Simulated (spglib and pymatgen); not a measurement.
Space group Pnma (No. 62); a = 7.081 Å, b = 4.360 Å, c = 7.197 Å, α = β = γ = 90.00°

```csv
atom,site,symmetry,x,y,z
Yb,4c,.m.,0.4878,0.2500,0.3152
Si,4c,.m.,0.1678,0.7500,0.4227
Pt,4c,.m.,0.1958,0.2500,0.6050
```

The cell is strained by -2 % along [111]; perpendicular directions and fractional coordinates are kept.

Problem. What space group results, and how do the sites split?

Solution. Triclinic, point group -1 (order 2, from 8), Pearson symbol aP12. (No energy is implied.) Sites in one of the equivalent settings:

Space group P-1 (No. 2); a = 4.346 Å, b = 7.023 Å, c = 7.135 Å, α = 90.97°, β = 90.60°, γ = 90.59°

| atom | site | symmetry | x | y | z |
|---|---|---|---|---|---|
| Yb | 2i | 1 | 0.2500 | 0.4878 | 0.3152 |
| Yb | 2i | 1 | 0.2500 | 0.9878 | 0.1848 |
| Si | 2i | 1 | 0.7500 | 0.1678 | 0.4227 |
| Si | 2i | 1 | 0.7500 | 0.6678 | 0.0773 |
| Pt | 2i | 1 | 0.2500 | 0.1958 | 0.6050 |
| Pt | 2i | 1 | 0.7500 | 0.3042 | 0.1050 |

Coordinates from mp-1102866 of the Materials Project (computed, not measured). Analysis: spglib and pymatgen, 0.01 Å.
